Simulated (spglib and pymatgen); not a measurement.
Pr$_{2}$Ni$_{3}$P$_{4}$ in P-4m2

Space group P-4m2 (No. 115); a = 3.973 Å, b = 3.973 Å, c = 9.253 Å, α = 90.00°, β = 90.00°, γ = 90.00°

```tsv
atom	site	symmetry	x	y	z
Pr	2g	2mm.	0.0000	0.5000	0.2367
Ni	1d	-4m2	0.0000	0.0000	0.5000
Ni	1a	-4m2	0.0000	0.0000	0.0000
Ni	1c	-4m2	0.5000	0.5000	0.5000
P	2g	2mm.	0.5000	0.0000	0.1218
P	2g	2mm.	0.5000	0.0000	0.3782
```

All Ni atoms are moved by 0.15 Å along [100], the rest is kept.

**Question.** Which space group has the crystal after this change?

**Answer.** Monoclinic, point group m (order 2, from 8), Pearson symbol mP9. Geometry alone; nothing is said of energy. Sites in one of the equivalent settings:

Space group Pm (No. 6); a = b = 3.9735 Å, c = 9.2534 Å, α = β = γ = 90.00°

| atom | site | symmetry | x | y | z |
|---|---|---|---|---|---|
| Pr | 1a | m | 0.5000 | 0.0000 | 0.7633 |
| Pr | 1b | m | 0.0000 | 0.5000 | 0.2367 |
| Ni | 1a | m | 0.0378 | 0.0000 | 0.5000 |
| Ni | 1a | m | 0.0378 | 0.0000 | 0.0000 |
| Ni | 1b | m | 0.5378 | 0.5000 | 0.5000 |
| P | 1b | m | 0.0000 | 0.5000 | 0.8782 |
| P | 1a | m | 0.5000 | 0.0000 | 0.1218 |
| P | 1a | m | 0.5000 | 0.0000 | 0.3782 |
| P | 1b | m | 0.0000 | 0.5000 | 0.6218 |

The structure is the DFT-relaxed one (GGA, GGA+U or r2SCAN) of Materials Project entry mp-1219846. Analysis: spglib and pymatgen, 0.01 Å.
